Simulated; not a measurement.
## Ti3Mo, from a guessed structure to a relaxed one

This structure for Ti3Mo is made up. Its elements were placed in a known structure type with a cell scaled to their sizes. What cell does the guess relax to, and how far off was it?

Main program and level: unnamed code; DFT, PBE, plane-wave PAW, files of the set soft_1, scalar-relativistic, no spin, cell and ions relaxed at zero pressure; PAW set soft_1.

### 1. The structure

The structure is orthorhombic, space group Amm2 (No. 38). The conventional cell has a = 8.933 Å, b = 3.216 Å, c = 4.828 Å, α = 90.00°, β = 90.00°, γ = 90.00°. Nearest to Mo lie 6 Ti at 2.83 to 3.16 Å and 4 Mo at 2.90 Å. Nearest to Ti lie 7 Ti at 2.73 to 2.91 Å and 3 Mo at 2.83 to 3.16 Å. Nearest to Ti lie 10 Ti at 2.73 to 2.91 Å. Farther neighbours are not listed.

### 2. Relaxation of the guess

The guess takes its coordinates from another compound and its volume from a rule, so the cell and any free coordinates are relaxed together.

Input file input.yaml:

```yaml
crystal:
  lattice:
    - [8.933, 0.0, 0.0]
    - [0.0, 1.608, 2.414]
    - [0.0, -1.608, 2.414]
  atoms:
    - { symbol: Mo, position: [0.5, 0.2344, 0.2344] }
    - { symbol: Ti, position: [0.7588, 0.7892, 0.7892] }
    - { symbol: Ti, position: [0.2412, 0.7892, 0.7892] }
    - { symbol: Ti, position: [0.0, 0.1946, 0.1946] }
kpoints:
  mp_grid: { grid: [3, 10, 10] }
scf:
  occupations: { method: fermi_dirac, width: 0.05 }
hamiltonian:
  xc: pbe
  pseudopotentials: { kind: paw, paw: { folder: soft_1 } }
relax:
  f_tol: 0.015
  max_steps: 70
  cell: {}
output:
  forces: true
  stress: true
```

Launch:

```
dft run input.yaml --threads 4 --pin off --max-ram 10240MiB --backend cpu --events-out ev --progress --plain --runs-dir out
```

Numbers of over 12 decimals in the logs are rounded to 6 here.

The program printed:

```text
Engine: dft, x86_64-unknown-linux-gnu
Pseudopotentials: kind: paw
Pseudopotential: Mo, paw, valence charge 14, recommended cutoff 420 eV (normal), soft_1/Mo.paw
Pseudopotential: Ti, paw, valence charge 12, recommended cutoff 420 eV (normal), soft_1/Ti.paw
Functional definition: PBE
  parameter kappa = 0.804
  parameter beta = 0.066725
  exchange = pbe_x(kappa = kappa, mu = beta*pi^2/3)
  correlation = pbe_c(beta = beta)
Crystal: 4 atoms, lattice volume = 69.351 Å³
Basis set: ecut = 420 eV, 1341 PW (Γ), exchange–correlation on 120×40×40 points (8 copies of the dense FFT grid, shifted against one another)
Bands: 30, of which v1, the nominal top of the filled ones, is band 25 counted from 1 (24 counted from 0)
Symmetry: 4 space group operations
Space group: Amm2 (ITA 38), of the structure as read, at distance tolerance 4.1e-5 Å
k-points: 62 of 300 (time reversal used)
Non-local potential: Mo, projectors of the file, l = 0: 3, l = 1: 2, l = 2: 2, l = 3: 1
Non-local potential: Ti, projectors of the file, l = 0: 3, l = 1: 2, l = 2: 3, l = 3: 1
PAW form: soft (Blöchl's): semilocal exchange-correlation on the pseudo side does not see the compensation charge
PAW one-centre angular grid: Mo, 590 points (default); XC on 64 Gauss nodes
PAW one-centre angular grid: Ti, 590 points (default); XC on 64 Gauss nodes
Initial density: superposition of atomic densities (chi_scale 0.1, normalization cell, long waves kept (reshape's long-wave potential 0.77 eV rms))
Initial wavefunctions: pseudopotential atomic-orbital guess
Functional: x = pbe(κ = 0.804, μ = 0.219515), c = pbe(β = 0.066725)
SCF iter   1: F=—  HF=-12487.852697 eV  |F-HF|=—  |Δ(HF+E_count)|=         —  Δρ=3.35e-1  dr2=6.73e2  ethr=3.10e-3  ⟨swp⟩=4.7  Hψ=6527  notcnv=0
preconditioner: auto → Kerker (q_TF=auto, 2.584 Å⁻¹)  [metal: Δε(μ)=0.008 eV  Ē_g=3.398 eV  σ=0.050 eV  W_gap=0.04  n_scr=18 (ndim 8)  ℏωp=18.9 eV  f_vac=0.000  D(μ)=7.98/eV (n_scr^D=104)]
SCF iter   2: F=—  HF=-12458.735723 eV  |F-HF|=—  |Δ(HF+E_count)|=    2.91e1  Δρ=1.33e-1  dr2=1.04e2  ethr=3.10e-3  ⟨swp⟩=4.9  Hψ=5343  notcnv=0  defer=1
SCF iter   3: F=—  HF=-12456.141598 eV  |F-HF|=—  |Δ(HF+E_count)|=    2.59e0  Δρ=1.06e-1  dr2=2.03e1  ethr=3.10e-3  ⟨swp⟩=7.7  Hψ=7788  notcnv=0  defer=6
SCF iter   4: F=—  HF=-12456.018332 eV  |F-HF|=—  |Δ(HF+E_count)|=   1.23e-1  Δρ=8.24e-2  dr2=1.58e1  ethr=3.10e-3  ⟨swp⟩=5.9  Hψ=6509  notcnv=0  defer=1
SCF iter   5: F=—  HF=-12455.293282 eV  |F-HF|=—  |Δ(HF+E_count)|=   7.25e-1  Δρ=5.37e-2  dr2=7.16e0  ethr=3.10e-3  ⟨swp⟩=2.8  Hψ=2903  notcnv=0
SCF iter   6: F=—  HF=-12454.830102 eV  |F-HF|=—  |Δ(HF+E_count)|=   4.63e-1  Δρ=1.83e-2  dr2=9.56e-1  ethr=3.10e-3  ⟨swp⟩=3.3  Hψ=2878  notcnv=0  defer=1
SCF iter   7: F=—  HF=-12454.770903 eV  |F-HF|=—  |Δ(HF+E_count)|=   5.92e-2  Δρ=1.93e-3  dr2=8.38e-3  ethr=1.91e-3  ⟨swp⟩=3.0  Hψ=2652  notcnv=0  defer=2
SCF iter   8: F=—  HF=-12454.774400 eV  |F-HF|=—  |Δ(HF+E_count)|=   3.50e-3  Δρ=1.61e-3  dr2=6.93e-3  ethr=1.68e-5  ⟨swp⟩=3.2  Hψ=2928  notcnv=0  defer=1
SCF iter   9: F=—  HF=-12454.774036 eV  |F-HF|=—  |Δ(HF+E_count)|=   3.64e-4  Δρ=6.59e-4  dr2=1.20e-3  ethr=1.39e-5  ⟨swp⟩=1.0  Hψ=1879  notcnv=0
SCF iter  10: F=—  HF=-12454.773997 eV  |F-HF|=—  |Δ(HF+E_count)|=   3.94e-5  Δρ=1.94e-4  dr2=1.09e-4  ethr=2.41e-6  ⟨swp⟩=1.5  Hψ=1915  notcnv=0
SCF iter  11: F=—  HF=-12454.773998 eV  |F-HF|=—  |Δ(HF+E_count)|=   1.01e-6  Δρ=2.09e-5  dr2=1.24e-6  ethr=2.18e-7  ⟨swp⟩=2.0  Hψ=2151  notcnv=0
SCF iter  12: F=—  HF=-12454.773959 eV  |F-HF|=—  |Δ(HF+E_count)|=   3.88e-5  Δρ=4.93e-6  dr2=2.29e-8  ethr=2.00e-10  ⟨swp⟩=3.7  Hψ=6784  notcnv=0
SCF iter  13: F=-12454.773959 eV  HF=-12454.773959 eV  |F-HF|=8.93e-10  |Δ(HF+E_count)|=   2.75e-9  Δρ=9.07e-7  dr2=1.09e-9  ethr=4.59e-11  ⟨swp⟩=2.0  Hψ=5841  notcnv=0
SCF 1 converged in 13 iterations: F = -12454.773959 eV  dr2 = 1.09e-9
  greatest PAW one-centre occupation: 0.999 electrons in one spin orbital (limit 2), on the Mo atom at site 0 (counted from 0), in its partial waves of l = 0
relax step   1: F+E_penalty+E_count = -12454.77395917 eV  Δ(F+E_penalty+E_count) = +0.000e0 eV  max|allowed force component| = 1.045e0 eV/Å  Δτ_max = 0.0000 Å  P = -5.736 GPa  Ω = 69.351 Å³  (13 SCF iters, dr2 threshold 1.00e-7 eV, accepted)
Crystal: 4 atoms, lattice volume = 62.824 Å³
Basis set: ecut = 420 eV, 1247 PW (Γ), exchange–correlation on 120×40×40 points (8 copies of the dense FFT grid, shifted against one another)
Initial density: handed on by an earlier stage of this run
Initial wavefunctions: those handed on with the density
SCF iter   1: F=—  HF=-12455.341352 eV  |F-HF|=—  |Δ(HF+E_count)|=         —  Δρ=4.66e-2  dr2=8.45e0  ethr=3.10e-3  ⟨swp⟩=9.0  Hψ=8719  notcnv=0
preconditioner: auto → Kerker (q_TF=auto, 2.626 Å⁻¹)  [metal: Δε(μ)=0.001 eV  Ē_g=3.107 eV  σ=0.050 eV  W_gap=0.01  n_scr=18 (ndim 8)  ℏωp=19.9 eV  f_vac=0.000  D(μ)=6.53/eV (n_scr^D=76)]
SCF iter   2: F=—  HF=-12455.063732 eV  |F-HF|=—  |Δ(HF+E_count)|=   2.78e-1  Δρ=2.05e-2  dr2=1.72e0  ethr=3.10e-3  ⟨swp⟩=2.2  Hψ=2570  notcnv=0
SCF iter   3: F=—  HF=-12454.985038 eV  |F-HF|=—  |Δ(HF+E_count)|=   7.87e-2  Δρ=4.26e-3  dr2=1.06e-2  ethr=3.10e-3  ⟨swp⟩=1.8  Hψ=1967  notcnv=0
SCF iter   4: F=—  HF=-12454.984003 eV  |F-HF|=—  |Δ(HF+E_count)|=   1.03e-3  Δρ=1.07e-3  dr2=2.07e-3  ethr=2.13e-5  ⟨swp⟩=2.3  Hψ=3007  notcnv=0
SCF iter   5: F=—  HF=-12454.983872 eV  |F-HF|=—  |Δ(HF+E_count)|=   1.32e-4  Δρ=2.71e-4  dr2=8.22e-5  ethr=4.15e-6  ⟨swp⟩=1.5  Hψ=1920  notcnv=0
SCF iter   6: F=—  HF=-12454.983865 eV  |F-HF|=—  |Δ(HF+E_count)|=   6.67e-6  Δρ=5.93e-5  dr2=2.05e-6  ethr=1.64e-7  ⟨swp⟩=1.2  Hψ=1878  notcnv=0
SCF iter   7: F=-12454.983865 eV  HF=-12454.983865 eV  |F-HF|=9.46e-8  |Δ(HF+E_count)|=   1.77e-7  Δρ=1.25e-5  dr2=1.53e-7  ethr=8.00e-10  ⟨swp⟩=4.0  Hψ=5821  notcnv=0
SCF 2 converged in 7 iterations: F = -12454.983865 eV  dr2 = 1.53e-7
relax step   2: F+E_penalty+E_count = -12454.98386489 eV  Δ(F+E_penalty+E_count) = -2.099e-1 eV  max|allowed force component| = 2.072e-1 eV/Å  Δτ_max = 0.1949 Å  P = +9.614 GPa  Ω = 62.824 Å³  energy of the carried Pulay correction = +1.822e-3 eV  (7 SCF iters, dr2 threshold 4.00e-7 eV, accepted)
Crystal: 4 atoms, lattice volume = 66.835 Å³
Basis set: ecut = 420 eV, 1295 PW (Γ), exchange–correlation on 120×40×40 points (8 copies of the dense FFT grid, shifted against one another)
iter 1 solved again at ethr=1.70e-3 eV; its pass at ethr=3.10e-3 eV (dr2=8.49e-1 eV) is discarded
SCF iter   1: F=—  HF=-12455.137212 eV  |F-HF|=—  |Δ(HF+E_count)|=         —  Δρ=1.41e-2  dr2=8.57e-1  ethr=1.70e-3  ⟨swp⟩=1.0  Hψ=11329  notcnv=0
preconditioner: auto → Kerker (q_TF=auto, 2.599 Å⁻¹)  [metal: Δε(μ)=0.004 eV  Ē_g=2.859 eV  σ=0.050 eV  W_gap=0.02  n_scr=18 (ndim 8)  ℏωp=19.3 eV  f_vac=0.000  D(μ)=6.83/eV (n_scr^D=84)]
SCF iter   2: F=—  HF=-12455.106833 eV  |F-HF|=—  |Δ(HF+E_count)|=   3.04e-2  Δρ=5.89e-3  dr2=1.59e-1  ethr=1.70e-3  ⟨swp⟩=1.3  Hψ=1881  notcnv=0
SCF iter   3: F=—  HF=-12455.100182 eV  |F-HF|=—  |Δ(HF+E_count)|=   6.65e-3  Δρ=1.34e-3  dr2=1.44e-3  ethr=3.18e-4  ⟨swp⟩=1.7  Hψ=1952  notcnv=0
SCF iter   4: F=—  HF=-12455.100036 eV  |F-HF|=—  |Δ(HF+E_count)|=   1.46e-4  Δρ=2.32e-4  dr2=5.95e-5  ethr=2.88e-6  ⟨swp⟩=2.1  Hψ=3172  notcnv=0
SCF iter   5: F=—  HF=-12455.099989 eV  |F-HF|=—  |Δ(HF+E_count)|=   4.71e-5  Δρ=5.34e-5  dr2=1.59e-6  ethr=1.19e-7  ⟨swp⟩=1.7  Hψ=2233  notcnv=0
SCF iter   6: F=-12455.099989 eV  HF=-12455.099989 eV  |F-HF|=6.16e-8  |Δ(HF+E_count)|=   1.94e-8  Δρ=1.24e-5  dr2=1.15e-7  ethr=8.00e-10  ⟨swp⟩=4.0  Hψ=5820  notcnv=0
SCF 3 converged in 6 iterations: F = -12455.099989 eV  dr2 = 1.15e-7
relax step   3: F+E_penalty+E_count = -12455.09998910 eV  Δ(F+E_penalty+E_count) = -1.161e-1 eV  max|allowed force component| = 1.954e-1 eV/Å  Δτ_max = 0.0502 Å  P = -0.426 GPa  Ω = 66.835 Å³  energy of the carried Pulay correction = +6.818e-4 eV  (6 SCF iters, dr2 threshold 4.00e-7 eV, accepted)
[...]
relax step   4: F+E_penalty+E_count = -12455.11123729 eV  Δ(F+E_penalty+E_count) = -1.125e-2 eV  max|allowed force component| = 1.020e-1 eV/Å  Δτ_max = 0.0234 Å  P = +0.018 GPa  Ω = 66.772 Å³  energy of the carried Pulay correction = +6.993e-4 eV  (6 SCF iters, dr2 threshold 4.00e-7 eV, accepted)
[...]
relax step   5: F+E_penalty+E_count = -12455.12156354 eV  Δ(F+E_penalty+E_count) = -1.033e-2 eV  max|allowed force component| = 4.800e-2 eV/Å  Δτ_max = 0.0346 Å  P = +0.402 GPa  Ω = 66.871 Å³  energy of the carried Pulay correction = +6.717e-4 eV  (6 SCF iters, dr2 threshold 4.00e-7 eV, accepted)
[...]
relax step   6: F+E_penalty+E_count = -12455.12455203 eV  Δ(F+E_penalty+E_count) = -2.988e-3 eV  max|allowed force component| = 6.035e-2 eV/Å  Δτ_max = 0.0133 Å  P = +0.255 GPa  Ω = 67.015 Å³  energy of the carried Pulay correction = +6.320e-4 eV  (6 SCF iters, dr2 threshold 4.00e-7 eV, accepted)
[...]
relax step   7: F+E_penalty+E_count = -12455.12602694 eV  Δ(F+E_penalty+E_count) = -1.475e-3 eV  max|allowed force component| = 1.155e-2 eV/Å  Δτ_max = 0.0089 Å  P = -0.044 GPa  Ω = 67.106 Å³  energy of the carried Pulay correction = +6.072e-4 eV  (6 SCF iters, dr2 threshold 4.00e-7 eV, accepted)
[...]
relax step   8: F+E_penalty+E_count = -12455.12617552 eV  Δ(F+E_penalty+E_count) = -1.486e-4 eV  max|allowed force component| = 5.461e-3 eV/Å  Δτ_max = 0.0028 Å  P = +0.013 GPa  Ω = 67.066 Å³  energy of the carried Pulay correction = +6.180e-4 eV  (6 SCF iters, dr2 threshold 8.93e-8 eV, accepted)
Initial wavefunctions: pseudopotential atomic-orbital guess (no wavefunctions were taken with the density)
iter 1 solved again at ethr=1.33e-7 eV; its pass at ethr=3.10e-3 eV (dr2=6.64e-5 eV) is discarded
SCF iter   1: F=—  HF=-12455.125307 eV  |F-HF|=—  |Δ(HF+E_count)|=         —  Δρ=9.11e-5  dr2=5.96e-7  ethr=1.33e-7  ⟨swp⟩=3.0  Hψ=10720  notcnv=0
preconditioner: auto → Kerker (q_TF=auto, 2.598 Å⁻¹)  [metal: Δε(μ)=0.007 eV  Ē_g=2.841 eV  σ=0.050 eV  W_gap=0.03  n_scr=20 (ndim 8)  ℏωp=19.2 eV  f_vac=0.000  D(μ)=6.61/eV (n_scr^D=70)]
SCF iter   2: F=—  HF=-12455.125376 eV  |F-HF|=—  |Δ(HF+E_count)|=   6.89e-5  Δρ=4.82e-5  dr2=2.12e-7  ethr=1.19e-9  ⟨swp⟩=2.2  Hψ=3019  notcnv=0
SCF iter   3: F=—  HF=-12455.125377 eV  |F-HF|=—  |Δ(HF+E_count)|=   1.47e-6  Δρ=4.21e-6  dr2=8.10e-9  ethr=4.24e-10  ⟨swp⟩=2.0  Hψ=3420  notcnv=0
SCF iter   4: F=—  HF=-12455.125377 eV  |F-HF|=—  |Δ(HF+E_count)|=   5.68e-9  Δρ=1.28e-6  dr2=7.40e-10  ethr=1.62e-11  ⟨swp⟩=2.1  Hψ=2267  notcnv=0
SCF iter   5: F=—  HF=-12455.125377 eV  |F-HF|=—  |Δ(HF+E_count)|=  4.87e-10  Δρ=3.35e-7  dr2=8.90e-11  ethr=1.48e-12  ⟨swp⟩=2.5  Hψ=2651  notcnv=0
SCF iter   6: F=-12455.125377 eV  HF=-12455.125377 eV  |F-HF|=1.82e-12  |Δ(HF+E_count)|=    0.00e0  Δρ=5.84e-8  dr2=2.34e-12  ethr=1.00e-12  ⟨swp⟩=3.6  Hψ=5320  notcnv=0
SCF 9 converged in 6 iterations: F = -12455.125377 eV  dr2 = 2.34e-12
relax step   9: F+E_penalty+E_count = -12455.12537730 eV  Δ(F+E_penalty+E_count) = +7.982e-4 eV  max|allowed force component| = 5.203e-3 eV/Å  Δτ_max = 0.0000 Å  P = +0.024 GPa  Ω = 67.066 Å³  stress off target by 4.46e-2 GPa  SCF on the basis re-selected at this cell (its energy is not comparable with the rows above)  (6 SCF iters)
basis re-selected at this cell: Δ(F+E_penalty+E_count) = +7.982e-4 eV, ΔP = +0.010 GPa vs the last step (what re-selecting the basis moved, of the pressure what is left beyond the Pulay correction that the steps carried, after the strain that the cell walked since its last selection, with what the two solves' SCF thresholds leave and, on support functions, any second-order correction that the steps lacked; it is no m [...]
SCF converged after 6 iterations
Free energy (F): -12455.125377 eV
Harris-Foulkes:  -12455.125377 eV  (|F-HF|=1.82e-12)
Internal energy: -12455.073405 eV  (E = F + TS)
E sigma→0 (E₀):  -12455.099391 eV
Entropy (-TS):   -0.051973 eV (-12.993 meV/atom)
Fermi energy:    14.932366 eV
--- Per-component energies (eV) ---
  E_band       = -538.233048
  E_kinetic    = 1267.732050
  E_local      = -3556.265797  (includes V_loc(G=0)·N_el)
  E_nonlocal   = 331.601567
  E_hartree    = 1379.004847
  E_xc         = -525.082360
  E_vxc        = -656.611802  (∫ρ·V_xc dr)
  E_paw        = -6339.158892  (= ΣΔE_a)
  E_vpaw       = -682.698543  (= ΣTr[D̂ρ^β])
  E_aug_tail   = -0.000186  (compensation charges beyond the density's cutoff)
  E_ewald      = -5012.904633
  E_smearing   = -0.051973  (= −TS)
  E_closure    = 0.000000  (closes the sum)
  Σ components = -12455.125377   (vs F -12455.125377, Δ=0.00e0)
--- Forces (eV/Å), atoms counted from 1 ---
  atom   1  Mo     0.00000000    -0.00000000     0.00191977
  atom   2  Ti    -0.00520294     0.00000000    -0.00042688
  atom   3  Ti     0.00520294     0.00000000    -0.00042688
  atom   4  Ti    -0.00000000    -0.00000000    -0.00106597
  max |Σ_I F_I| component: 3.67e-8 eV/Å
--- Stress (GPa, compression-positive) ---
        0.011633      -0.000000       0.000000
       -0.000000       0.044628      -0.000000
        0.000000      -0.000000       0.014427
  P = ⅓ Tr σ = 0.0236 GPa (0.236 kbar)
--- Relaxed structure (8 steps of the walk, 8 accepted, 1 SCFs on fresh bases) ---
  F+E_penalty+E_count = -12455.12537730 eV   max|allowed force component| = 5.203e-3 eV/Å   (the final SCF, on the basis selected at the relaxed cell)
  cell:  # Å, volume = 67.0663 Å³
    - [8.803378, 1.597912480522015e-17, 2.6627206144617846e-19]
    - [2.948305546079158e-18, 1.556184, 2.447732]
    - [-2.8043940367696077e-18, -1.556184, 2.447732]
  atoms:
    - { symbol: Mo, position: [0.5, 0.278643, 0.278643] }
    - { symbol: Ti, position: [0.736076, 0.782480, 0.782480] }
    - { symbol: Ti, position: [0.263924, 0.782480, 0.782480] }
    - { symbol: Ti, position: [7.659546199110327e-19, 0.163796, 0.163796] }
```

It took 40 s on 4 threads of AMD EPYC 7R13 (Zen 3), shared host; peak memory 0.46 GiB; 2.4 min of CPU time.

Relaxation path:

| step | energy less that of the first step (eV) | largest force component (eV/Å) | pressure (GPa) | volume (Å³) |
| --- | --- | --- | --- | --- |
| 1 | 0.0000 | 1.0446 | -5.74 | 69.35 |
| 2 | -0.2099 | 0.2072 | 9.61 | 62.82 |
| 3 | -0.3260 | 0.1954 | -0.43 | 66.83 |
| 4 | -0.3373 | 0.1020 | 0.02 | 66.77 |
| 5 | -0.3476 | 0.0480 | 0.40 | 66.87 |
| 6 | -0.3506 | 0.0604 | 0.26 | 67.02 |
| 7 | -0.3521 | 0.0116 | -0.04 | 67.11 |
| 8 | -0.3522 | 0.0055 | 0.01 | 67.07 |
| 9* | -0.3514 | 0.0052 | 0.02 | 67.07 |

Relaxation steps marked * repeat the geometry before them on a plane-wave basis chosen anew for their cell, so energy and pressure can jump there.

Forces are held to the 4 operations that the run works with; a distortion that breaks them can't arise in this run.

| conventional cell, symmetrised | before | after | change |
| --- | --- | --- | --- |
| a (Å) | 8.933 | 8.803 | -1.5 % |
| b (Å) | 3.216 | 3.112 | -3.2 % |
| c (Å) | 4.828 | 4.895 | +1.4 % |
| volume (Å³/atom) | 17.34 | 16.77 | -3.3 % |

The atoms that moved most (Å, as changes of fractional coordinates times the final cell):

| atom | dx | dy | dz | length |
| --- | --- | --- | --- | --- |
| Mo1 | 0.000 | 0.000 | 0.217 | 0.217 |
| Ti3 | 0.200 | 0.000 | -0.033 | 0.203 |
| Ti2 | -0.200 | 0.000 | -0.033 | 0.203 |
| Ti4 | 0.000 | 0.000 | -0.151 | 0.151 |

Final coordinates:

```xyz
4
Lattice="8.8034 0.0000 0.0000 0.0000 1.5562 2.4477 0.0000 -1.5562 2.4477" Properties=species:S:1:pos:R:3 pbc="T T T"
Mo    4.4017    0.0000    1.3641
Ti    6.4800    0.0000    3.8306
Ti    2.3234    0.0000    3.8306
Ti    0.0000    0.0000    0.8019
```

Numbers from this step:

```yaml
free_energy: -12455.1254 eV
energy_at_zero_smearing: -12455.0994 eV
smearing_term_ts: 0.05197 eV
fermi_energy: 14.93 eV
electrons: 50
symmetry_operations: 4
pressure: 0.02356 GPa
```

The shortest distance of each pair, which need not be the same contact before and after:

| pair | guess (Å) | relaxed (Å) |
| --- | --- | --- |
| Mo–Ti | 2.828 | 2.596 |
| Ti–Ti | 2.727 | 2.856 |
| Mo–Mo | 2.901 | 2.901 |

The relaxation ends with a largest force component of 0.0052 eV/Å and a pressure of 0.02 GPa.

### 3. Summary of results

| Property | Result |
| --- | --- |
| space group, relaxed | Amm2 |
| conventional cell | a = 8.803, b = 3.112, c = 4.895 Å; α = 90.0°, β = 90.0°, γ = 90.0° |
| volume per atom | 16.77 Å³ (guess 17.34) |

What this shows: Ti3Mo relaxes to Amm2 with a = 8.803, b = 3.112 and c = 4.895 Å. The guessed volume was 3 % too large. The space group Amm2 was held in the relaxation, so the end point is a stationary structure within it and may be a saddle against distortions or other arrangements. Mesh and cutoff weren't tested. No dispersion term is used, so weakly bound directions may come out too long. The runs have no spin, and magnetism wasn't tested. Nothing here tests whether the compound is stable against decomposition.

[Logs are printed without paths, hosts, clocks, repeated set-up lines and the standing remarks that a program may print on its own settings, such as how far it seeks lower states.]

[Hosts, paths, dates, database ids (printed as entryN), source tags and the programs' standing remarks are cut or masked in the printed files.]
